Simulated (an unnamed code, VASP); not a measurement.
# Cross-check of InAs between VASP and the unnamed code, part 2 of 3

Aim: how closely do two programs agree when they are given the same cell, functional and k mesh?

VASP 6.6.1 and the unnamed code.

So far: The structure; the unnamed code: zone-centre phonons, r2SCAN.

## 3. VASP: zone-centre phonons, r2SCAN

Level of this step: r2SCAN; plane waves and PAW (In_d, As) (VASP).

The same cell, functional, mesh and smearing now go to VASP, with its own data sets and cutoff.

Lines of VASP's logs that name or quote its potential files are left out.

The input, INCAR:

```
SYSTEM = InAs
PREC = Accurate
ENCUT = 450
EDIFF = 1E-08
NELM = 100
ISMEAR = 0
SIGMA = 0.05
LREAL = .FALSE.
ALGO = Normal
METAGGA = R2SCAN
LASPH = .TRUE.
NBANDS = 15
LORBIT = 11
LWAVE = .FALSE.
LCHARG = .FALSE.
KPAR = 8
IBRION = 6
NFREE = 2
POTIM = 0.015
NSW = 1
ISIF = 2
```

The input, POSCAR:

```
InAs
1.0
    0.0000000000      3.0548256155      3.0548256155
    3.0548256155      0.0000000000      3.0548256155
    3.0548256155      3.0548256155      0.0000000000
In As
1 1
Direct
    0.0000000000      0.0000000000      0.0000000000
    0.7500000000      0.7500000000      0.7500000000
```

The input, KPOINTS:

```
Automatic mesh
0
Gamma
10 10 10
0 0 0
```

The projector-augmented-wave data sets are In_d and As (PBE family, release 64).

The run is started by

```console
> mpirun -np 8 vasp_std
```

Numbers of over 12 decimals in the logs are rounded to 6 here.

The program printed:

```text
[banner, memory and clock lines left out]
running    8 mpi-ranks, on    1 nodes
 distrk:  each k-point on    1 cores,    8 groups
 distr:  one band on    1 cores,    1 groups

 POSCAR found type information on POSCAR InAs
 POSCAR found :  2 types and       2 ions
|                                                                             |
|           W    W    AA    RRRRR   N    N  II  N    N   GGGG   !!!           |
|           W    W   A  A   R    R  NN   N  II  NN   N  G    G  !!!           |
|           W    W  A    A  R    R  N N  N  II  N N  N  G       !!!           |
|           W WW W  AAAAAA  RRRRR   N  N N  II  N  N N  G  GGG   !            |
|           WW  WW  A    A  R   R   N   NN  II  N   NN  G    G                |
|           W    W  A    A  R    R  N    N  II  N    N   GGGG   !!!           |
|                                                                             |
|     For optimal performance we recommend to set                             |
|       NCORE = 2 up to number-of-cores-per-socket                            |
|     NCORE specifies how many cores store one orbital (NPAR=cpu/NCORE).      |
|     This setting can greatly improve the performance of VASP for DFT.       |
|     The default, NCORE=1 might be grossly inefficient on modern             |
|     multi-core architectures or massively parallel machines. Do your        |
|     Unfortunately you need to use the default for GW and RPA                |
|     calculations (for HF NCORE is supported but not extensively tested      |
|     yet).                                                                   |
|                                                                             |

|                                                                             |
|               ----> ADVICE to this user running VASP <----                  |
|                                                                             |
|     You enforced a specific xc type in the INCAR file but a different       |
|     [... a line on the potential file left out ...]
|     I HOPE YOU KNOW WHAT YOU ARE DOING!                                     |
|                                                                             |

 LDA part: xc-table for (None), standard interpolation
 POSCAR, INCAR and KPOINTS ok, starting setup
 FFT: planning ... GRIDC
 FFT: planning ... GRID_SOFT
 FFT: planning ... GRID
 WAVECAR not read
 entering main loop
       N       E                     dE             d eps       ncg     rms          rms(c)
DAV:   1     0.777053695799E+02    0.77705E+02   -0.77794E+03  1425   0.119E+03
DAV:   2    -0.338023653384E+02   -0.11151E+03   -0.10731E+03  1536   0.296E+02
DAV:   3    -0.412471978486E+02   -0.74448E+01   -0.74082E+01  1844   0.790E+01
DAV:   4    -0.414512115520E+02   -0.20401E+00   -0.20395E+00  1769   0.145E+01
DAV:   5    -0.414612598906E+02   -0.10048E-01   -0.10048E-01  2170   0.259E+00    0.591E+00
DAV:   6    -0.380682815412E+02    0.33930E+01   -0.15520E+00  1732   0.281E+01    0.291E+00
DAV:   7    -0.380515116821E+02    0.16770E-01   -0.21718E-01  1606   0.373E+00    0.176E+00
DAV:   8    -0.380593161397E+02   -0.78045E-02   -0.18751E-02  1844   0.124E+00    0.696E-01
DAV:   9    -0.380606457911E+02   -0.13297E-02   -0.18210E-03  1953   0.355E-01    0.202E-01
DAV:  10    -0.380606751081E+02   -0.29317E-04   -0.18511E-04  1908   0.132E-01    0.175E-01
DAV:  11    -0.380607095137E+02   -0.34406E-04   -0.82986E-05  1690   0.145E-01    0.409E-02
DAV:  12    -0.380606995537E+02    0.99600E-05   -0.20612E-05  1757   0.378E-02    0.402E-02
DAV:  13    -0.380606994677E+02    0.86013E-07   -0.48688E-06  1762   0.170E-02    0.137E-02
DAV:  14    -0.380607001016E+02   -0.63390E-06   -0.16068E-06  1847   0.217E-02    0.229E-02
DAV:  15    -0.380606999809E+02    0.12070E-06   -0.13950E-07  2194   0.677E-03    0.122E-02
DAV:  16    -0.380606999206E+02    0.60283E-07   -0.60785E-08  1781   0.450E-03    0.258E-03
DAV:  17    -0.380606999963E+02   -0.75735E-07   -0.23160E-08  1632   0.135E-03    0.238E-04
DAV:  18    -0.380606999956E+02    0.75397E-09   -0.20018E-09   866   0.378E-04
   1 F= -.38060700E+02 E0= -.38060675E+02  d E =-.504054E-04
[...]
2 F= -.38059865E+02 E0= -.38059839E+02  d E =-.528403E-04
[...]
3 F= -.38059866E+02 E0= -.38059840E+02  d E =-.528383E-04
[...]
4 F= -.38059876E+02 E0= -.38059850E+02  d E =-.528382E-04
 Finite differences progress:
  Degree of freedom:   2/  2
  Displacement:        1/  2
  Total:               3/  4
 bond charge predicted
       N       E                     dE             d eps       ncg     rms          rms(c)
DAV:   1    -0.380579980701E+02    0.18784E-02   -0.26758E-01  5151   0.223E+00    0.211E-01
DAV:   2    -0.380598332205E+02   -0.18352E-02   -0.10432E-02  6397   0.674E-01    0.723E-02
DAV:   3    -0.380598562478E+02   -0.23027E-04   -0.17146E-04  6173   0.140E-01    0.280E-02
DAV:   4    -0.380598735388E+02   -0.17291E-04   -0.44395E-05  7697   0.658E-02    0.144E-02
DAV:   5    -0.380598755971E+02   -0.20582E-05   -0.45225E-06  6166   0.169E-02    0.368E-03
DAV:   6    -0.380598757300E+02   -0.13293E-06   -0.29858E-07  6937   0.408E-03    0.243E-03
DAV:   7    -0.380598757695E+02   -0.39523E-07   -0.48783E-08  6237   0.211E-03    0.243E-04
DAV:   8    -0.380598757657E+02    0.37776E-08   -0.33594E-09  4084   0.588E-04
   5 F= -.38059876E+02 E0= -.38059849E+02  d E =-.528381E-04
 Finite differences progress:
  Degree of freedom:   2/  2
  Displacement:        2/  2
  Total:               4/  4
```

OUTCAR, selected parts (step 3):

```text
ion  position               nearest neighbor table
   1  0.000  0.000  0.000-   2 2.65   2 2.65   2 2.65   2 2.65
   2  0.750  0.750  0.750-   1 2.65   1 2.65   1 2.65   1 2.65

  LATTYP: Found a face centered cubic cell.
 ALAT       =     6.1096512310

 Subroutine GETGRP returns: Found 24 space group operations
 (whereof 24 operations were pure point group operations)

The static configuration has the point symmetry T_d .

 Found     47 irreducible k-points:

   k-points           NKPTS =     47   k-points in BZ     NKDIM =     47   number of bands    NBANDS=     15

   dimension x,y,z NGX =    30 NGY =   30 NGZ =   30
   dimension x,y,z NGXF=    60 NGYF=   60 NGZF=   60

   ENCUT  =  450.0 eV  33.07 Ry    5.75 a.u.   7.47  7.47  7.47*2*pi/ulx,y,z

   NELECT =      18.0000    total number of electrons

 k-points in reciprocal lattice and weights: Automatic mesh
   0.00000000  0.00000000  0.00000000       0.001
   0.10000000  0.00000000  0.00000000       0.008
   0.20000000  0.00000000  0.00000000       0.008
   0.30000000  0.00000000  0.00000000       0.008
   0.40000000  0.00000000  0.00000000       0.008
   0.50000000  0.00000000  0.00000000       0.004
   0.10000000  0.10000000  0.00000000       0.006
   0.20000000  0.10000000  0.00000000       0.024
   0.30000000  0.10000000  0.00000000       0.024
[...]
-0.30000000  0.40000000  0.20000000       0.024
  -0.30000000  0.50000000  0.20000000       0.012

 average (electrostatic) potential at core
       1-102.4786       2 -54.4307

 E-fermi :   4.0209

 k-point     1 :       0.0000    0.0000    0.0000
  band No.  band energies     occupation
    ...
      6      -8.1355      2.00000
      7       3.9331      1.98698
      8       3.9635      1.89559
      9       3.9928      1.57439
     10       4.0424      0.54313
     11       8.1992      0.00000
     12       8.2198      0.00000
     13       8.2420      0.00000
     14      11.9135      0.00000
     15      14.0601      0.00000

 k-point     2 :       0.1000    0.0000    0.0000
  band No.  band energies     occupation
    ...
      5     -10.6945      2.00000
      6      -8.0319      2.00000
      7       2.5590      2.00000
      8       3.8106      2.00000
      9       3.8520      2.00000
     10       5.1141      0.00000
     11       8.2634      0.00000
     12       8.3959      0.00000
     13       8.4291      0.00000
     14      12.5088      0.00000
    ...

 k-point     3 :       0.2000    0.0000    0.0000
  band No.  band energies     occupation
    ...
      5     -10.6940      2.00000
      6      -7.7385      2.00000
      7       1.0494      2.00000
      8       3.5310      2.00000
      9       3.5751      2.00000
     10       5.4982      0.00000
     11       8.7571      0.00000
     12       8.8095      0.00000
     13       8.8956      0.00000
     14      12.9302      0.00000
    ...

  Total        0.0025503      0.0042482      0.0042482      0.0000000     -0.1094596      0.0000000
  in kB        0.0716650      0.1193792      0.1193792      0.0000000     -3.0759220      0.0000000
  external PRESSURE =       0.1034744 kB  Pullay stress =       0.0000000 kB

  energy-cutoff  :      450.00
  volume of cell :       57.02
      direct lattice vectors                 reciprocal lattice vectors
     0.000000000  3.054825615  3.054825615    -0.163675464  0.163675464  0.163675464
     3.054825615  0.000000000  3.054825615     0.163675464 -0.163675464  0.163675464
     3.054825615  3.054825615  0.000000000     0.163675464  0.163675464 -0.163675464

 POSITION                                       TOTAL-FORCE (eV/Angst)
 -----------------------------------------------------------------------------------
      0.00000      0.00000      0.00000        -0.109974      0.000000      0.000000
      4.56724      4.58224      4.58224         0.109974      0.000000      0.000000
 -----------------------------------------------------------------------------------
    total drift:                               -0.000029     -0.000006     -0.000006

  FREE ENERGIE OF THE ION-ELECTRON SYSTEM (eV)
  ---------------------------------------------------
  free  energy   TOTEN  =       -38.0598757657 eV

  energy  without entropy=      -38.0598229276  energy(sigma->0) =      -38.05984935

 Eigenvectors and eigenvalues of the dynamical matrix
 ----------------------------------------------------

   1 f  =    6.292999 THz    39.540082 2PiTHz  209.911867 cm-1    26.025743 meV
             X         Y         Z           dx          dy          dz
      0.000000  0.000000  0.000000     0.000000    0.629273    0.000000
      4.582238  4.582238  4.582238    -0.000000   -0.777184    0.000000

   2 f  =    6.292999 THz    39.540082 2PiTHz  209.911867 cm-1    26.025743 meV
             X         Y         Z           dx          dy          dz
      0.000000  0.000000  0.000000     0.000000    0.000000   -0.629273
      4.582238  4.582238  4.582238     0.000000    0.000000    0.777184

   3 f  =    6.292999 THz    39.540082 2PiTHz  209.911867 cm-1    26.025743 meV
             X         Y         Z           dx          dy          dz
      0.000000  0.000000  0.000000    -0.629273    0.000000    0.000000
      4.582238  4.582238  4.582238     0.777184   -0.000000    0.000000

   4 f/i=    0.007219 THz     0.045358 2PiTHz    0.240797 cm-1     0.029855 meV
             X         Y         Z           dx          dy          dz
      0.000000  0.000000  0.000000     0.777112   -0.006382   -0.008480
      4.582238  4.582238  4.582238     0.629214   -0.005167   -0.006866

   5 f/i=    0.007219 THz     0.045358 2PiTHz    0.240797 cm-1     0.029855 meV
             X         Y         Z           dx          dy          dz
      0.000000  0.000000  0.000000     0.010189    0.274923    0.726863
      4.582238  4.582238  4.582238     0.008250    0.222600    0.588528

   6 f/i=    0.007219 THz     0.045358 2PiTHz    0.240797 cm-1     0.029855 meV
             X         Y         Z           dx          dy          dz
      0.000000  0.000000  0.000000     0.002969    0.726906   -0.274981
      4.582238  4.582238  4.582238     0.002404    0.588563   -0.222647

 ELASTIC MODULI CONTR FROM IONIC RELAXATION (kBar)
 Direction    XX          YY          ZZ          XY          YZ          ZX
 --------------------------------------------------------------------------------
 XX          -0.0000      0.0000      0.0000      0.0000     -0.0000     -0.0000
 YY          -0.0000     -0.0000      0.0000     -0.0000     -0.0000      0.0000
 ZZ           0.0000      0.0000     -0.0000     -0.0000      0.0000     -0.0000
 XY           0.0000     -0.0000     -0.0000   -203.2257      0.0000     -0.0000
 YZ          -0.0000     -0.0000      0.0000      0.0000   -203.2257     -0.0000
 ZX          -0.0000      0.0000     -0.0000     -0.0000     -0.0000   -203.2257
 --------------------------------------------------------------------------------

 total charge
# of ion       s       p       d       tot
------------------------------------------
    1        0.834   0.734   9.888  11.456
    2        1.215   1.596   0.021   2.832
--------------------------------------------------
tot          2.048   2.331   9.909  14.288

[... 3 further parts left out ...]
```

CONTCAR:

```
InAs
   1.00000000000000
     0.0000000000000000    3.0548256155000000    3.0548256155000000
     3.0548256155000000    0.0000000000000000    3.0548256155000000
     3.0548256155000000    3.0548256155000000    0.0000000000000000
  In              As
     1     1
Direct
     0.0000000000000000    0.0000000000000000    0.0000000000000000
     0.7524551319597247    0.7475448680402753    0.7475448680402752
```

## 4. Side by side

Known differences besides the PAW data sets themselves: VASP keeps PBE cores, the unnamed code makes them for the functional; the data sets hold 28 valence electrons in the unnamed code (default PAW (the set named soft_2) files) and 18 in VASP; the cutoff is 500 eV in the unnamed code and 450 eV in VASP; VASP uses finite displacements, the unnamed code perturbation theory. Total energies have different zeros and are not compared.

Compared:

```
          quantity  unnamed  VASP  difference
mode 4 to 6 (cm⁻¹)   209.3  209.9     -0.27 %
```

(Continued in part 3 of 3.)

[Lines on the potential files, build, host, timing and source positions are cut from VASP's logs without a mark.]

[Logs are printed without paths, hosts, clocks, repeated set-up lines and the standing remarks that a program may print on its own settings, such as how far it seeks lower states.]

[Hosts, paths, dates, database ids (printed as entryN), source tags and the programs' standing remarks are cut or masked in the printed files.]
